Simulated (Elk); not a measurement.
Elk run on Ti (P-1, 2 atoms in the cell): self-consistent single point.

Method of the run: Elk with PBE, all-electron FP-LAPW, Elk's shipped species files, default APW+lo basis.

The change in words: atoms moved at random. Reference geometry:
```yaml
crystal:
  lattice:
    - [1.47500, -2.55477, 0.00000]
    - [1.47500, 2.55477, 0.00000]
    - [0.00000, 0.00000, 4.68000]
  atoms:
    - { symbol: Ti, position: [0.33333, 0.66667, 0.25000] }
    - { symbol: Ti, position: [0.66667, 0.33333, 0.75000] }
```

Reference input (self-consistent single point, DFT, PBE, all-electron FP-LAPW, Elk's shipped species files, default APW+lo basis): xctype = 20; swidth = 0.00367493 Ha; ngridk = 13 13 7; maxscl = 100. This run's input differs from it in these lines:

```diff
@@ -13,3 +13,3 @@
 scale
-  5.574692066
+  5.574692132
 
@@ -18,3 +18,3 @@
     0.5000000000    0.8660254038    0.0000000000
-    0.0000000000    0.0000000000    1.5864406783
+    0.0000000000    0.0000000000    1.5864406597
 
@@ -27,4 +27,4 @@
   2
-  0.3333333333  0.6666666667  0.2500000000    0.0 0.0 0.0
-  0.6666666667  0.3333333333  0.7500000000    0.0 0.0 0.0
+  0.3357720000  0.6719480000  0.2577240000    0.0 0.0 0.0
+  0.6642280000  0.3280520000  0.7422760000    0.0 0.0 0.0
```

The program printed (abridged):

```
│ Self-consistent loop started │
│ Loop number : 1 │
 total energy                :     -1705.18353918
│ Loop number : 2 │
 total energy                :     -1705.29398522
RMS change in Kohn-Sham potential (target) :   0.3328391091     (  0.1000000000E-05)
Absolute change in total energy (target)   :   0.1104460364     (  0.1000000000E-03)
│ Loop number : 3 │
 total energy                :     -1705.41991271
RMS change in Kohn-Sham potential (target) :   0.3194541704     (  0.1000000000E-05)
Absolute change in total energy (target)   :   0.1535389995     (  0.1000000000E-03)
│ Loop number : 4 │
   [... lines left out ...]
Absolute change in total energy (target)   :   0.1368151175E-02 (  0.1000000000E-03)
│ Loop number : 12 │
 total energy                :     -1707.72472130
RMS change in Kohn-Sham potential (target) :   0.3644405923E-05 (  0.1000000000E-05)
Absolute change in total energy (target)   :   0.1538721895E-03 (  0.1000000000E-03)
│ Loop number : 13 │
 total energy                :     -1707.72464758
RMS change in Kohn-Sham potential (target) :   0.2364535764E-06 (  0.1000000000E-05)
Absolute change in total energy (target)   :   0.3524977910E-04 (  0.1000000000E-03)
Convergence targets achieved

│ Loop number : 14 │

Energies :
 Fermi                       :     0.278381160873
 total energy                :     -1707.72464127

Density of states at Fermi energy :    59.76558297
 (states/Hartree/unit cell)

Estimated indirect band gap :   0.1069495195E-03
 from k-point    312 to k-point    426
Estimated direct band gap   :   0.1234928936E-02
 at k-point    312

Charges :
 core                        :    20.00000000
 valence                     :    24.00000000
 interstitial                :    3.330044427
 muffin-tins (core leakage)
  species :    1 (Ti)
   atom    1                 :    20.33497779     (  0.5638156608E-09)
   atom    2                 :    20.33497779     (  0.5638156608E-09)
 total in muffin-tins        :    40.66995557
 total calculated charge     :    44.00877069
 total charge                :    44.00000000
 error                       :   0.8770685658E-02

│ Self-consistent loop stopped │
```

The run converged in 14 iterations. The count includes the last loop, which Elk runs after its targets are met. Against the reference run the free energy rises by 4.5 meV/atom.

The starting cell has typed, rounded lattice constants, without a prior relaxation at this level. For this run, on top of that: atoms moved at random. Spin polarisation is off. Values depend on the basis (sphere radii, cutoffs, local orbitals), which need not be converged. The log's line on a gap gives a spacing of levels on this mesh, which the program prints for metals too.

Cost on one core of a shared machine: roughly 50 s.
